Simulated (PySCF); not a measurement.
Gas-phase reaction: AlBr3 + HBr ⇌ AlH + 2 Br2

Computed with PySCF (xtb for GFN2) and rigid-rotor harmonic-oscillator thermochemistry at 1 bar. 'Table' is the NASA 1993 thermochemical table (part measured, part estimated). After a fit of one offset per element over all species, the range-separated, M06-2X, PBE0/def2-QZVP and CCSD(T)/def2-TZVPP enthalpies, where run, lie to one side of the table for AlBr3 (-15 kJ/mol), AlH (-36 kJ/mol): a fault of the table's entry, another state or a shared error of the levels is possible; this was not checked at source. † marks an energy on the PBE0/def2-TZVP geometry and frequencies; other levels use their own. MP2 and CCSD(T) freeze the core. 6-31G* has spherical d functions here. All species are closed-shell singlets. Br: all electrons, no relativistic terms. MP2 isn't extrapolated to the basis-set limit; its ΔH°(298 K) is 835.5 kJ in def2-SVP and 823.1 kJ in def2-TZVPP. CCSD(T) isn't extrapolated to the basis-set limit; its ΔH°(298 K) is 783.4 kJ in def2-SVP and 775.7 kJ in def2-TZVPP. The harmonic model lacks anharmonicity and excited electronic states, which grow with temperature; levels with a mode under 35 cm⁻¹ are left out. Soft modes under 120 cm⁻¹ make the harmonic entropy rough for AlBr3. The table's entry may be an old estimate for AlBr3, AlH (not checked at source).

```json
[
 {"level": "table", "ΔH°(298 K), kJ": "768.1", "minus table": "-", "ΔG°(1600 K), kJ": "564.6"},
 {"level": "BLYP/def2-TZVP†", "ΔH°(298 K), kJ": "687.4", "minus table": "-80.7", "ΔG°(1600 K), kJ": "484.8"},
 {"level": "CCSD(T)/def2-TZVPP†", "ΔH°(298 K), kJ": "775.7", "minus table": "7.6", "ΔG°(1600 K), kJ": "573.1"},
 {"level": "GFN2-xTB", "ΔH°(298 K), kJ": "696.5", "minus table": "-71.6", "ΔG°(1600 K), kJ": "492.4"},
 {"level": "HF/6-31G*", "ΔH°(298 K), kJ": "780.7", "minus table": "12.6", "ΔG°(1600 K), kJ": "575.0"},
 {"level": "M06-2X/def2-TZVP†", "ΔH°(298 K), kJ": "766.6", "minus table": "-1.5", "ΔG°(1600 K), kJ": "564.0"},
 {"level": "MP2/def2-TZVPP†", "ΔH°(298 K), kJ": "823.1", "minus table": "55.0", "ΔG°(1600 K), kJ": "620.5"},
 {"level": "PBE0/def2-QZVP†", "ΔH°(298 K), kJ": "756.9", "minus table": "-11.2", "ΔG°(1600 K), kJ": "554.3"},
 {"level": "PBE0/def2-SVP†", "ΔH°(298 K), kJ": "781.5", "minus table": "13.4", "ΔG°(1600 K), kJ": "578.9"},
 {"level": "PBE0/def2-TZVP", "ΔH°(298 K), kJ": "760.0", "minus table": "-8.1", "ΔG°(1600 K), kJ": "557.4"},
 {"level": "r2SCAN/def2-TZVP†", "ΔH°(298 K), kJ": "796.0", "minus table": "27.9", "ΔG°(1600 K), kJ": "593.4"}
]
```
